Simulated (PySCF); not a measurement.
Gas-phase reaction: 2 H3SiCCH + C4H10 (n-butane) ⇌ 2 ethylsilane + C4H2

Computed with PySCF (xtb for GFN2) and rigid-rotor harmonic-oscillator thermochemistry at 1 bar. S°(298 K) at PBE0/def2-TZVP differs from the NASA 1993 table for C4H10 (n-butane) (-9 J/mol/K); whether the harmonic model or the table's entry is off was not settled. † marks an energy on the PBE0/def2-TZVP geometry and frequencies; other levels use their own. CCSD(T) freezes the core. 6-31G* has spherical d functions here. All species are closed-shell singlets. B3LYP is the form with VWN-RPA correlation. CCSD(T) isn't extrapolated to the basis-set limit. The harmonic model lacks anharmonicity and excited electronic states, which grow with temperature; levels with a mode under 35 cm⁻¹ are left out. Internal rotation in C4H10 (n-butane), ethylsilane is treated as a harmonic vibration of one conformer, which makes the entropy rough.

```tsv
level	ΔE electronic, kJ	ΔH°(298 K), kJ	ΔS°(298 K), J/K	ΔG°(800 K), kJ
B3LYP/def2-TZVP†	35	32	6	24
BLYP/def2-TZVP†	28	25	6	17
CCSD(T)/def2-SVP†	47	43	6	36
GFN2-xTB	21	19	7	11
HF/6-31G*	66	63	4	59
HF/def2-TZVP†	70	66	6	59
M06-2X/def2-TZVP†	43	40	6	32
PBE/def2-TZVP†	20	16	6	9
PBE0/def2-SVP†	22	18	6	11
LDA/def2-TZVP†	11	7	6	0
ωB97X-V/def2-TZVP†	48	45	6	37
```
ΔH° is lowest at LDA/def2-TZVP† and highest at HF/def2-TZVP†. No reference value is set beside these.
